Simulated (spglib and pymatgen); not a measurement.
A powder of Er(SiPt)2 is tetragonal.

Simulated powder pattern, Cu Kα1, λ = 1.54056 Å (kinematic, ideal powder, no thermal factors, no anomalous dispersion; the 18 strongest lines at most, above 1 %, up to 2θ = 90°):

```tsv
2θ (°)	I/Imax (%)
26.91	27
28.09	29
30.61	13
31.94	69
34.71	69
35.66	100
43.84	67
48.08	21
50.99	26
52.20	19
52.89	11
57.10	33
63.74	22
64.70	16
69.47	21
73.08	14
75.23	23
83.65	9.1
```

Question: Index the lines and give the lattice centring and cell parameters.

Answer: Centring P, a = b = 4.1264 Å, c = 9.9305 Å, α = β = γ = 90.00°. Lines: 26.91° (003), 28.09° (102), 30.61° (110), 31.94° (111), 34.71° (103), 35.66° (112), 43.84° (200), 48.08° (114), 50.99° (105), 52.20° (203), 52.89° (212), 57.10° (213), 63.74° (220), 64.70° (116), 69.47° (215), 73.08° (311), 75.23° (312), 83.65° (314). The structure behind the pattern has space group P4/nmm, origin choice 1 (No. 129); the lines alone need not fix it.

Structure: Materials Project mp-1079518, relaxed with DFT. Worked out with spglib and pymatgen to 0.01 Å.
